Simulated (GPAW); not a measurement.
# C/Al(100): work function by functional and basis, part 2 of 2

How far do functional and basis move the work function of C/Al(100)?

GPAW 26.7.0; GPAW, PAW setups; slab in vacuum, relaxation (the session's first sound run).

So far, upper work function (eV): step 2 (relaxation, PBE, GPAW) 3.18; step 5 (OptPBE vdW: xc = "optPBE-vdW", GPAW, PAW setups, GPAW) 3.36; step 6 (self-consistent run: xc = "vdW-DF2", GPAW, PAW setups, GPAW) 3.46; step 7 (self-consistent run: xc = "RPBE") 3.05; step 8 (self-consistent run: xc = "revPBE") 3.06.

### 9. Real-space grid: mode = "fd"

A real-space grid is a second complete basis, so it checks the plane-wave result.

run.py reads:

```python
import json
import numpy as np
from ase import Atoms
from gpaw import GPAW

slab = Atoms(
    ['Al', 'Al', 'Al', 'Al', 'C'],
    positions=[
        [1.43189, 1.43189, 8.00000],
        [0.00000, 0.00000, 10.02500],
        [1.43189, 1.43189, 11.91769],
        [-0.00000, 0.00000, 14.05027],
        [1.43189, 1.43189, 13.93661]],
    cell=[[2.86378, 0.0, 0.0], [0.0, 2.86378, 0.0], [0.0, 0.0, 22.575]],
    pbc=[True, True, False])

slab.calc = GPAW(mode='fd', h=0.18, xc='PBE', kpts={'size': (11, 11, 1), 'gamma': True},
                 occupations={'name': 'fermi-dirac', 'width': 0.1}, nbands='200%',
                 convergence={'density': 1e-05}, maxiter=200,
                 poissonsolver={'dipolelayer': 'xy'},
                 symmetry={'tolerance': 1e-3}, txt='slab.txt')
result = {}
energy = slab.get_potential_energy()
fermi = slab.calc.get_fermi_level()
v = slab.calc.get_electrostatic_potential().mean((0, 1)) - fermi
n = slab.calc.get_pseudo_density().mean((0, 1))
L = slab.cell[2, 2]
z = np.arange(len(v)) * L / len(v)
low, high = slab.positions[:, 2].min(), slab.positions[:, 2].max()
below, above = np.interp([low - 5.8, high + 5.8], z, v)
slopes = [np.interp(x, z, np.gradient(v, z)) for x in (low - 5.8, high + 5.8)]
eps = np.array([[slab.calc.get_eigenvalues(k, s) for k in range(len(slab.calc.get_ibz_k_points()))]
                for s in range(slab.calc.get_number_of_spins())]) - fermi
top, bottom = eps[eps < 0].max(), eps[eps > 0].min()
dipole = slab.get_dipole_moment()[2]
print(f'energy {energy:.4f} eV, Fermi level {fermi:.4f} eV, dipole {dipole:.5f} e A')
print(f'potential 5.8 A off the faces, from the Fermi level: lower {below:.4f} eV, upper {above:.4f} eV')
print(f'slope of the potential there: lower {slopes[0]:.5f}, upper {slopes[1]:.5f} eV/A')
print(f'nearest levels on the mesh: {top:.4f} and {bottom:.4f} eV')
print('magnetic moment', round(slab.get_magnetic_moment(), 3))
result.update(energy=energy, fermi=fermi, dipole=dipole, below=below, above=above, slopes=slopes, edges=[top, bottom],
              z=z.tolist(), v=v.tolist(), n=n.tolist(), positions=slab.positions.tolist(),
              forces=slab.get_forces(apply_constraint=False).tolist(), moments=slab.get_magnetic_moments().tolist())
json.dump(result, open('result.json', 'w'))
```

Run with:

```console
$ OMP_NUM_THREADS=1 OPENBLAS_NUM_THREADS=1 python run.py
```

Log:

```text
energy -22.3145 eV, Fermi level -3.6671 eV, dipole 0.04404 e A
potential 5.8 A off the faces, from the Fermi level: lower 4.1529 eV, upper 3.1813 eV
slope of the potential there: lower -0.00003, upper 0.00003 eV/A
nearest levels on the mesh: -0.0118 and 0.1293 eV
magnetic moment 0.0
```

The job ended after 1.8 min (1 thread of Arm Neoverse V1, shared host; peak memory 0.44 GiB).

This step gave:

```yaml
dipole_along_the_normal: 0.04404 e·Å
levels_nearest_the_fermi_level_on_the_mesh: -0.01183, 0.1293 eV from the Fermi level
upper_work_function: 3.181 eV
lower_work_function: 4.153 eV
```

The electrostatic potential energy of an electron (without an applied field's), less the Fermi level, planar mean by z:

```csv
z (Å),"electrostatic potential energy of an electron (without an applied field's), less the Fermi level, planar mean (eV)"
0.0,3.67
0.5,4.15
1.0,4.15
1.5,4.15
2.0,4.15
2.5,4.15
3.0,4.15
3.5,4.15
4.0,4.15
4.5,4.15
5.0,4.13
5.5,4.07
6.0,3.85
6.5,3.06
7.0,0.550
7.5,-6.10
8.0,-13.2
8.5,-6.53
9.0,-2.01
9.5,-6.19
10.0,-13.5
10.5,-7.34
11.0,-2.99
11.5,-8.15
12.0,-13.3
12.5,-5.35
13.0,-1.48
13.5,-9.12
14.0,-23.6
14.5,-8.96
15.0,-0.209
15.5,2.30
16.0,2.96
16.5,3.12
17.0,3.17
17.5,3.18
18.0,3.18
18.5,3.18
19.0,3.18
19.5,3.18
20.0,3.18
20.5,3.18
21.0,3.18
21.5,3.18
22.0,3.18
```

The upper face's work function is 3.181 eV, against 3.174 eV in the first plane-wave PBE run at this geometry.

### 10. Atomic orbitals: mode = "lcao"

Atom-centred orbitals end a few angstrom from the surface, which tests how much the density's tail matters.

run.py, as its differences from that of step 9:

```diff
@@ -16,4 +16,4 @@
 
-slab.calc = GPAW(mode='fd', h=0.18, xc='PBE', kpts={'size': (11, 11, 1), 'gamma': True},
-                 occupations={'name': 'fermi-dirac', 'width': 0.1}, nbands='200%',
+slab.calc = GPAW(mode='lcao', basis='dzp', h=0.18, xc='PBE', kpts={'size': (11, 11, 1), 'gamma': True},
+                 occupations={'name': 'fermi-dirac', 'width': 0.1}, nbands='120%',
                  convergence={'density': 1e-05}, maxiter=200,
```

Log:

```text
energy -21.6762 eV, Fermi level -3.6593 eV, dipole 0.04286 e A
potential 5.8 A off the faces, from the Fermi level: lower 4.1322 eV, upper 3.1865 eV
slope of the potential there: lower -0.00000, upper -0.00000 eV/A
nearest levels on the mesh: -0.0333 and 0.1227 eV
magnetic moment 0.0
```

Wall time 7.1 min (1 thread); peak memory 0.3 GiB.

This step gave:

- dipole along the normal: 0.04286 e·Å
- levels nearest the Fermi level on the mesh: -0.03332, 0.1227 eV from the Fermi level
- upper work function: 3.187 eV
- lower work function: 4.132 eV

Electrostatic potential energy of an electron (without an applied field's), less the Fermi level, planar mean against z:

```csv
z (Å),"electrostatic potential energy of an electron (without an applied field's), less the Fermi level, planar mean (eV)"
0.0,3.66
0.5,4.13
1.0,4.13
1.5,4.13
2.0,4.13
2.5,4.13
3.0,4.13
3.5,4.13
4.0,4.13
4.5,4.13
5.0,4.12
5.5,4.08
6.0,3.87
6.5,3.09
7.0,0.561
7.5,-6.13
8.0,-13.3
8.5,-6.61
9.0,-2.08
9.5,-6.27
10.0,-13.6
10.5,-7.42
11.0,-3.08
11.5,-8.23
12.0,-13.4
12.5,-5.43
13.0,-1.54
13.5,-9.23
14.0,-23.8
14.5,-9.07
15.0,-0.175
15.5,2.36
16.0,3.00
16.5,3.15
17.0,3.18
17.5,3.19
18.0,3.19
18.5,3.19
19.0,3.19
19.5,3.19
20.0,3.19
20.5,3.19
21.0,3.19
21.5,3.19
22.0,3.19
```

The upper face's work function is 3.187 eV, against 3.174 eV in the first plane-wave PBE run at this geometry.

### 11. The ladder

Times are for 1 thread of Arm Neoverse V1, shared host. The series side by side:

```csv
no.,run,upper work function (eV),lower work function (eV),time,memory (GiB)
1,pw,3.174,4.152,39 s,0.21
2,LDA,3.468,4.298,37 s,0.2
3,optPBE vdW,3.355,4.269,52 s,0.35
4,vdW DF2,3.456,4.285,2.5 min,0.35
5,RPBE,3.050,4.091,33 s,0.21
6,revPBE,3.059,4.092,39 s,0.21
7,fd,3.181,4.153,1.8 min,0.44
8,lcao,3.187,4.132,7.1 min,0.3
```

### 12. Side by side

Results and costs are gathered.

This step: comparison of work functions, dipole and cost (GPAW 26.7.0).

Ladder, by row:

```csv
step,code,"work function, upper (eV)","work function, lower (eV)",dipole (e Å),wall time (s),peak memory (GiB),threads
pw,GPAW,3.174,4.152,0.04428,39.44,0.21,1
LDA,GPAW,3.468,4.298,0.0376,36.79,0.2,1
optPBE-vdW,GPAW,3.355,4.269,0.04137,51.56,0.35,1
vdW-DF2,GPAW,3.456,4.285,0.03752,147.8,0.35,1
RPBE,GPAW,3.05,4.091,0.04718,32.8,0.21,1
revPBE,GPAW,3.059,4.092,0.04677,39.41,0.21,1
fd,GPAW,3.181,4.153,0.04404,107.8,0.44,1
lcao,GPAW,3.187,4.132,0.04286,426.2,0.3,1
```

### 13. Outcome

| Quantity | Value |
| --- | --- |
| work function, upper and lower face | 3.174 and 4.152 eV |
| dipole along the normal | 0.0443 e Å |

With plane waves and PBE the work function is 3.17 eV on the upper face and 4.15 eV on the lower. The two faces differ by 0.98 eV, the step that the slab's dipole makes (e p/(ε0 A) gives 0.98 eV), so the dipole layer is needed. Over the sound runs of the table the upper face's work function spans 3.050 (RPBE) to 3.468 eV (LDA). The cell of 8.20 Å² holds one C, started on one chosen site; other sites and coverages weren't tried. The in-plane lattice was kept as typed, which isn't the functional's own and leaves some strain; spin-orbit coupling and temperature are left out.

[Logs are printed without paths, hosts, clocks, repeated set-up lines and the standing remarks that a program may print on its own settings, such as how far it seeks lower states.]

[Hosts, paths, dates, database ids (printed as entryN), source tags and the programs' standing remarks are cut or masked in the printed files.]
